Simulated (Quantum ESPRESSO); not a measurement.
# Convergence test for LaOsN3 (P2_1/m, 10 atoms in the cell)

```
LaOsN3
1.0
    3.83698     0.00000     0.00000
    0.00000     4.76672     0.00000
   -0.91764     0.00000     7.35148
La Os N
2 2 6
Direct
  0.08053   0.25000   0.28721
  0.91947   0.75000   0.71279
  0.51632   0.75000   0.09403
  0.48368   0.25000   0.90597
  0.46138   0.25000   0.63160
  0.53862   0.75000   0.36840
  0.01457   0.75000   0.09278
  0.98543   0.25000   0.90722
  0.70267   0.25000   0.53475
  0.29733   0.75000   0.46525
```

Level of theory: PBEsol, GBRV 1.5 ultrasoft (PBESOL) pseudopotentials (plane waves; Quantum ESPRESSO).

The starting cell comes from a database of computed structures (which also holds hypothetical and non-ambient phases and stackings), without a prior relaxation at this level. Spin polarisation is off. In the base run, with a pressure of about -7 GPa the cell is away from its equilibrium volume at this level.

Held fixed: ecutwfc = 40 Ry; occupations = smearing; smearing = mp; degauss = 0.0073499 Ry; potentials = {La: la_pbesol_v1.uspp.F.UPF, Os: os_pbesol_v1.2.uspp.F.UPF, N: n_pbesol_v1.2.uspp.F.UPF}; K_POINTS = automatic 5 4 3 0 0 0; conv_thr = 1e-10 Ry.

ΔF is the free energy per atom less that of the last row (480 Ry).

| ecutrho | ΔF (meV/atom) | pressure (GPa) | largest force (eV/Å) |
|---|---|---|---|
| 80 Ry | -11.0 | -6.04 | 0.260 |
| 120 Ry | 0.01 | -6.90 | 0.253 |
| 160 Ry | -0.16 | -6.86 | 0.252 |
| 200 Ry | -0.18 | -6.85 | 0.252 |
| 240 Ry | -0.10 | -6.85 | 0.252 |
| 320 Ry | 0.01 | -6.85 | 0.252 |
| 400 Ry | 0.01 | -6.85 | 0.252 |
| 480 Ry | 0.00 | -6.86 | 0.252 |

Energy within 10 meV/atom of the last row: from ecutrho = 120 Ry on; the one before it is off by 11 meV/atom.

Largest force within 0.005 eV/Å of the last row: from ecutrho = 120 Ry on; the one before it is off by 0.0076 eV/Å. The value it settles on is 0.252 eV/Å at this level of theory and with the other settings as held.
